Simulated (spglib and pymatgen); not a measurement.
Space group P4/mbm (No. 127); a = 7.3197 Å, b = 7.3197 Å, c = 4.1876 Å, α = 90.00°, β = 90.00°, γ = 90.00°

```
atom  site  symmetry       x       y       z
----  ----  --------  ------  ------  ------
La      4g      m.2m  0.1838  0.3162  0.0000
B       8j       m..  0.1729  0.0388  0.5000
B       4e       4..  0.0000  0.0000  0.2064
B       4h      m.2m  0.4112  0.0888  0.5000
```

In the conventional cell, repeated periodically, the La atom at (0.1838, 0.3162, 0.0000) of the first cell is replaced by Sc; no atom relaxes.

Q: Which space group has the crystal after this change?

A: Orthorhombic, point group mm2 (order 4, from 16), Pearson symbol oS40. (No energy is implied.) Sites in one of the equivalent settings:

Space group Amm2 (No. 38); a = 4.1876 Å, b = c = 10.3516 Å, α = β = γ = 90.00°

```json
[
 {"atom": "La", "site": "4d", "symmetry": "m..", "x": "0.0000", "y": "0.1838", "z": "0.0000"},
 {"atom": "La", "site": "2a", "symmetry": "mm2", "x": "0.0000", "y": "0.0000", "z": "0.3162"},
 {"atom": "Sc", "site": "2a", "symmetry": "mm2", "x": "0.0000", "y": "0.0000", "z": "0.6838"},
 {"atom": "B", "site": "4e", "symmetry": "m..", "x": "0.5000", "y": "0.3558", "z": "0.3171"},
 {"atom": "B", "site": "4e", "symmetry": "m..", "x": "0.5000", "y": "0.1442", "z": "0.1830"},
 {"atom": "B", "site": "4e", "symmetry": "m..", "x": "0.5000", "y": "0.1829", "z": "0.3558"},
 {"atom": "B", "site": "4e", "symmetry": "m..", "x": "0.5000", "y": "0.3171", "z": "0.1442"},
 {"atom": "B", "site": "8f", "symmetry": "1", "x": "0.2064", "y": "0.2500", "z": "0.2500"},
 {"atom": "B", "site": "4e", "symmetry": "m..", "x": "0.5000", "y": "0.0888", "z": "0.5000"},
 {"atom": "B", "site": "2b", "symmetry": "mm2", "x": "0.5000", "y": "0.5000", "z": "0.4112"},
 {"atom": "B", "site": "2b", "symmetry": "mm2", "x": "0.5000", "y": "0.5000", "z": "0.5888"}
]
```

Coordinates from mp-7283 of the Materials Project (computed, not measured). Analysis: spglib and pymatgen, 0.01 Å.
